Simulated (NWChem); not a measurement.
# C₂H₄BFO₂; SMILES O=CB(CF)O

```xyz
10

O     -0.7514    -2.2625     0.0000
C      0.3140    -1.6848     0.0000
B      0.3918    -0.0832     0.0000
O      1.5971     0.5039     0.0000
C     -0.9095     0.8086     0.0000
F     -0.5377     2.1485     0.0000
H      1.2714    -2.2761     0.0000
H      1.4986     1.4692     0.0000
H     -1.5410     0.6064    -0.8837
H     -1.5410     0.6064     0.8837
```
Atoms are numbered in this order, from 1.

Computed with NWChem. Structure relaxed at the PBE0/def2-SVP level. Ions are spin-unrestricted doublets at the neutral geometry; other ion states weren't tried.

For level LDA (Slater exchange, VWN5)/def2-SVP:

```
Property                               Result
-------------------------------------  ------
vertical ionisation energy, ΔSCF (eV)    9.28
−ε(HOMO) (eV)                            5.44
```

### Question
How do the values read with level LRC-wPBEh/def2-SVP instead?

### Answer
The vertical ionisation energy, ΔSCF (eV) comes out as 9.74 and the −ε(HOMO) (eV) comes out as 8.93.
